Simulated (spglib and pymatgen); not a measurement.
Simulated powder pattern, Cu Kα, λ = 1.54184 Å (kinematic, ideal powder, no thermal factors, no anomalous dispersion; the 14 strongest lines at most, above 1 %, up to 2θ = 90°):

| 2θ (°) | I/Imax (%) |
|---|---|
| 19.32 | 77 |
| 19.92 | 20 |
| 20.56 | 39 |
| 25.32 | 18 |
| 31.23 | 37 |
| 32.26 | 100 |
| 33.08 | 98 |
| 33.38 | 24 |
| 33.58 | 52 |
| 38.68 | 28 |
| 46.51 | 34 |
| 47.23 | 28 |
| 58.70 | 22 |
| 60.24 | 21 |

### Question
Pick the candidate that matches the pattern.
A) LiSm2RuO6, P2₁/c (No. 14), a = 5.4030 Å, b = 5.7865 Å, c = 9.3764 Å, α = γ = 90.00°, β = 124.67°
B) LiSm2IrO6, P2₁/c (No. 14), a = 5.3400 Å, b = 5.7282 Å, c = 9.2241 Å, α = γ = 90.00°, β = 123.44°
C) LiEu2IrO6, P2₁/c (No. 14), a = 5.4617 Å, b = 5.8223 Å, c = 9.4153 Å, α = γ = 90.00°, β = 124.88°
D) LiSm(WO4)2, P-1 (No. 2), a = 7.1856 Å, b = 7.4188 Å, c = 7.4785 Å, α = 113.82°, β = 115.55°, γ = 91.66°

### Answer
B, LiSm2IrO6, P2₁/c (No. 14), a = 5.3400 Å, b = 5.7282 Å, c = 9.2241 Å, α = γ = 90.00°, β = 123.44°

Other candidates: LiEu2IrO6, DFT-relaxed, Materials Project mp-11903; LiSm2RuO6, DFT-relaxed, Materials Project mp-1210954; LiSm(WO4)2, DFT-relaxed, Materials Project mp-1211004.

Coordinates from mp-11904 of the Materials Project (computed, not measured). By spglib and pymatgen, symprec 0.01 Å.
